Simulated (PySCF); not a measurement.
Gas-phase reaction: 6 SiH = Si2H6 + 4 Si

Method: PySCF energies plus ideal-gas RRHO corrections (1 bar). † marks an energy on the PBE0/def2-TZVP geometry and frequencies. CCSD(T) freezes the core. Open shells (unrestricted): SiH (multiplicity 2, electronic degeneracy 4), Si (multiplicity 3, electronic degeneracy 9); the rest are closed-shell singlets. Spin-orbit splitting is ignored; it lowers the true energy and changes the entropy of SiH, Si. CCSD(T) isn't extrapolated to the basis-set limit; its ΔH°(298 K) is -359.7 kJ in def2-SVP and -347.5 kJ in def2-TZVPP. The harmonic model lacks anharmonicity and excited electronic states, which grow with temperature; levels with a mode under 35 cm⁻¹ are left out. Internal rotation in Si2H6 is treated as a harmonic vibration of one conformer, which makes the entropy rough.

ΔH° and ΔS° at 298 K: BLYP/def2-TZVP† -271 kJ, -242 J/K; CCSD(T)/def2-SVP† -360 kJ, -242 J/K; M06-2X/def2-TZVP† -310 kJ, -242 J/K.

Q: With the heat capacities included, give log10 K (1 bar) at 600, 1000, 1400, 1600, 2000 K from BLYP/def2-TZVP†, CCSD(T)/def2-SVP†, M06-2X/def2-TZVP†.

A: 
```csv
T (K),BLYP/def2-TZVP†,CCSD(T)/def2-SVP†,M06-2X/def2-TZVP†
600,11.0,18.7,14.4
1000,1.7,6.4,3.8
1400,-2.0,1.3,-0.6
1600,-3.2,-0.3,-1.9
2000,-4.7,-2.4,-3.7
```
